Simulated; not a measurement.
**Converging the plane-wave cutoff: ZnF2 (Cmm2, 6 atoms in the cell)**

```
ZnF2
1.0
    4.67650     0.00000     0.00000
    0.00000     4.67650     0.00000
    0.00000     0.00000     3.11435
Zn F
2 4
Direct
  0.00000   0.00000   0.01605
  0.50000   0.50000   0.50000
  0.30300   0.30300   0.00000
  0.80300   0.19700   0.50000
  0.19700   0.80300   0.50000
  0.69700   0.69700   0.00000
```

Method of the run: PBE, PAW files (plane waves).

Base settings: basis.ecutwfc = 420 eV; kpoints.mp_grid.grid = 5 5 8; hamiltonian.xc = pbe; hamiltonian.pseudopotentials = {kind: paw} (the program's default PAW files); scf.occupations.method = fermi_dirac; scf.occupations.width = 0.01 eV.

The second cell is the first with its lattice scaled by 0.98.

The mesh stays at the base's, so the ladder's end is converged at best in this setting alone.

The first pressure column holds the program's estimate of the finite-basis (Pulay) stress, which hides part of the cutoff error; the other is without it.

Only quantities that move along the ladder and can be compared are tabulated.

The count of work is k-points × plane waves × bands × iterations; it is no time. 

The starting cell has typed, rounded lattice constants, without a prior relaxation at this level. Its lattice was rescaled by up to half a per cent. One atom was moved a little off its site on purpose. In the base run, with a pressure of about 9 GPa the cell is away from its equilibrium volume at this level.

| basis.ecutwfc | free energy less the last step's (meV/atom) | energy of the compressed cell less the first (meV/atom) | pressure (GPa) | pressure without the Pulay estimate (GPa) | largest difference of a force vector from the last step's (eV/Å) | count of work / last |
|---|---|---|---|---|---|---|
| 145 eV | 39933.03 | 278.55 | 13.08 | -1691.24 | 1.022 | 0.059 |
| 170 eV | 18723.77 | 40.46 | 23.37 | -885.68 | 0.690 | 0.058 |
| 190 eV | 10175.77 | 101.27 | 31.36 | -534.68 | 0.085 | 0.083 |
| 210 eV | 5417.26 | 87.41 | 15.77 | -318.01 | 0.632 | 0.098 |
| 230 eV | 2921.94 | 33.37 | 5.14 | -189.61 | 0.418 | 0.11 |
| 250 eV | 1577.40 | 30.12 | 3.51 | -111.02 | 0.094 | 0.12 |
| 295 eV | 379.85 | 48.15 | 7.42 | -27.67 | 0.042 | 0.16 |
| 335 eV | 95.08 | 53.33 | 8.39 | -2.25 | 0.013 | 0.19 |
| 380 eV | 20.01 | 54.56 | 8.52 | 6.19 | 0.006 | 0.23 |
| 420 eV | 6.56 | 54.99 | 8.58 | 8.01 | 0.001 | 0.27 |
| 460 eV | 3.57 | 54.93 | 8.57 | 8.41 | 0.001 | 0.31 |
| 505 eV | 2.51 | 54.83 | 8.54 | 8.46 | 0.001 | 0.36 |
| 565 eV | 1.59 | 54.73 | 8.52 | 8.45 | 0.001 | 0.41 |
| 630 eV | 1.06 | 54.65 | 8.50 | 8.48 | 0.001 | 0.50 |
| 735 eV | 0.75 | 54.60 | 8.49 | 8.47 | 0.000 | 0.62 |
| 840 eV | 0.32 | 54.56 | 8.48 | 8.45 | 0.000 | 0.76 |
| 1010 eV | 0.00 | 54.53 | 8.48 | 8.47 | 0.000 | 1.0 |

Coarsest basis.ecutwfc that holds the free energy within 5 meV/atom of the last step, with all finer ones: 460 eV, at 0.31 of the last step's count of work; the step before is off by 6.6 meV/atom.

Coarsest basis.ecutwfc that holds the pressure within 0.05 GPa of the last step, with all finer ones: 565 eV, at 0.41 of the last step's count of work; the step before is off by 0.06 GPa.

Coarsest basis.ecutwfc that holds the energy of the compressed cell less the first within 0.5 meV/atom of the last step, with all finer ones: 380 eV, at 0.23 of the last step's count of work; the step before is off by 1.2 meV/atom.

The energy difference between the two cells stays within 1 meV/atom of the last step's from 380 eV on, the total only from 735 eV on: much of the error is common to both cells and cancels.

At the lowest cutoff the pressure without the Pulay estimate lies 1700 GPa under the last step's, the usual sign of Pulay stress in an incomplete plane-wave basis.

Keys are those of the program.
